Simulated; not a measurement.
InP: a form to analyse

```cif
data_In4P4
_chemical_formula_sum 'In4 P4'
_space_group_name_H-M_alt 'Fm-3m'
_space_group_IT_number 225
_space_group_name_Hall '-F 4 2 3'
_cell_length_a 5.45749
_cell_length_b 5.45749
_cell_length_c 5.45749
_cell_angle_alpha 90.000
_cell_angle_beta 90.000
_cell_angle_gamma 90.000
loop_
_atom_site_label
_atom_site_type_symbol
_atom_site_symmetry_multiplicity
_atom_site_Wyckoff_symbol
_atom_site_fract_x
_atom_site_fract_y
_atom_site_fract_z
_atom_site_occupancy
In1 In 4 a 0.00000 0.00000 0.00000 1
P1 P 4 b 0.50000 0.50000 0.50000 1
```

Q: Which lines does a powder of this crystal give with Ag Kα radiation (λ = 0.560885 Å)?

A: Simulated powder pattern, Ag Kα, λ = 0.560885 Å (kinematic, ideal powder, no thermal factors, no anomalous dispersion; the 30 strongest lines at most, above 1 %, up to 2θ = 30°):

```csv
2θ (°),I/Imax (%),hkl
10.21,64,(111)
11.80,100,(200)
16.71,77,(220)
19.63,34,(311)
20.51,28,(222)
23.72,13,(400)
25.89,14,(331)
26.57,38,(420)
29.16,28,(422)
```

Cell and atoms are relaxed ones (PBEsol, not spin-polarised, no dispersion term). This is a model phase: the elements were set into a structure type, and it need not exist. (spglib and pymatgen; tolerance 0.01 Å.)
